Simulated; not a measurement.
A set of related cells and their size of the site moment on Mn.

Cell A: MnF2 (rutile, P4₂/mnm), 6 atoms in the cell; moments up on 1 and down on 1 atoms, k-point mesh 10×8×8 on the run's own vectors.
```
CELL_PARAMETERS angstrom
      0.00000     0.00000     3.32146
      3.48928    -3.48928     0.00000
      3.48928     3.48928     0.00000
ATOMIC_POSITIONS crystal
  Mn 0.50000 0.50000 0.50000
  Mn 0.00000 0.00000 0.00000
  F  0.00000 0.30348 0.69652
  F  0.00000 0.69652 0.30348
  F  0.50000 0.80348 0.80348
  F  0.50000 0.19652 0.19652
```
Directions of the spins with PBE, in the order of the atoms (0 for none): + - 0 0 0 0.

Cell B: MnO (R-3m), 4 atoms in the cell; moments up on 1 and down on 1 atoms, k-point mesh 12×12×12 on the run's own vectors.
```xyz
4
Lattice="-1.5914 2.7563 0.0000 -3.1827 0.0000 0.0000 -1.5914 0.9188 4.9626" Properties=species:S:1:pos:R:3 pbc="T T T"
Mn    -1.5914     0.9188     4.9626
O     -4.7741     2.7563     3.7220
Mn    -3.1827     1.8375     2.4813
O     -1.5914     0.9188     1.2407
```
Directions of the spins with PBE, in the order of the atoms (0 for none): + 0 - 0.

Plane-wave PAW calculations with the program, its default PAW set, cutoff 420 eV, 500 eV for r2SCAN. The structures are at rest with PBE; other levels are single points on them. HSE06 runs on coarser k-point meshes. Neutral cells; Fermi-Dirac smearing of at most 0.05 eV in the solids, energies taken to zero width. The lattices are those relaxed with PBE, so at other levels the solids can be strained, which adds to the spread. No structure search was made; lower ones may exist. No Hubbard U is applied. No search over spin orders was made beyond those shown. A dispersion term ran beside these levels; it doesn't touch the electrons. Spin density integrated in a sphere around each atom; mean over the atoms, with the range where they differ.

Task: Predict the size of the site moment on Mn (μB) of each cell with r2SCAN.

Result: 
| system | r2SCAN |
|---|---|
| A | 4.25 |
| B | 4.19 |

With r2SCAN the value of A exceeds that of B by 0.06 μB.

Task: Does the picture change with the functional?

Result: 
```tsv
system	PBE	HSE06
A	4.17	4.28
B	4.04	4.25
```

With PBE the value of A exceeds that of B by 0.13 μB. With HSE06 the value differs by no more than 0.03 μB between the cells.
